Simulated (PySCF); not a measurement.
Series GeXY, Y = methyl, computed as singlets and as triplets. Isolated molecules, 0 K electronic values unless said otherwise. One relaxed conformer stands for each flexible species; it need not be the lowest. Strings in code marks are SMILES.

Quantity: adiabatic spin-state energy, in kJ/mol.

A: `C=[CH][Ge][CH3]`: multiplicity 3 minus multiplicity 1
B: `[CH3][Ge][SiH3]`: multiplicity 3 minus multiplicity 1
C: `[CH3][Ge][C]#N`: multiplicity 3 minus multiplicity 1
D: `[CH3][GeH]`: multiplicity 3 minus multiplicity 1
E: `[C-]#[N+][Ge][CH3]`: multiplicity 3 minus multiplicity 1
F: `[CH3][Ge][SH]`: multiplicity 3 minus multiplicity 1

### Question
Rank these by adiabatic spin-state energy (lowest first), as B3LYP-D3(BJ)/def2-TZVP (PySCF) gives it.

### Answer
B (83.4 kJ/mol), D (119.4 kJ/mol), A (128.1 kJ/mol), C (144.2 kJ/mol), F (167.4 kJ/mol), E (174.5 kJ/mol)
